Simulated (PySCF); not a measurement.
Gas-phase reaction: 2 GeH2F2 + GeF2 = GeH2 + 2 GeHF3

Method: PySCF energies (xtb for GFN2) plus ideal-gas RRHO corrections (1 bar). † marks an energy on the PBE0/def2-TZVP geometry and frequencies; other levels use their own. CCSD(T) freezes the core. All species are closed-shell singlets. Ge: all electrons, no relativistic terms. GeH2F2, GeH2, GeHF3: computed as isolated molecules; such fragments, hydroxides, amides, oligomers or adducts are transient or little studied in the gas. CCSD(T) isn't extrapolated to the basis-set limit; its ΔH°(298 K) is 99.1 kJ in def2-SVP and 103.5 kJ in def2-TZVPP. The harmonic model lacks anharmonicity and excited electronic states, which grow with temperature; levels with a mode under 35 cm⁻¹ are left out.

ΔH° and ΔS° at 298 K: BLYP/def2-TZVP† 141 kJ, -16 J/K; CCSD(T)/def2-SVP† 99 kJ, -16 J/K; GFN2-xTB 250 kJ, -12 J/K; HF/def2-TZVP† 91 kJ, -16 J/K.

### Question
With the heat capacities included, give log10 K (1 bar) at 500, 600, 800, 1000, 1400 K from BLYP/def2-TZVP†, CCSD(T)/def2-SVP†, GFN2-xTB, HF/def2-TZVP†.

### Answer
| T (K) | BLYP/def2-TZVP† | CCSD(T)/def2-SVP† | GFN2-xTB | HF/def2-TZVP† |
|---|---|---|---|---|
| 500 | -15.5 | -11.1 | -26.7 | -10.3 |
| 600 | -13.0 | -9.4 | -22.3 | -8.7 |
| 800 | -9.9 | -7.2 | -16.8 | -6.7 |
| 1000 | -8.0 | -5.9 | -13.5 | -5.4 |
| 1400 | -5.9 | -4.3 | -9.7 | -4.0 |
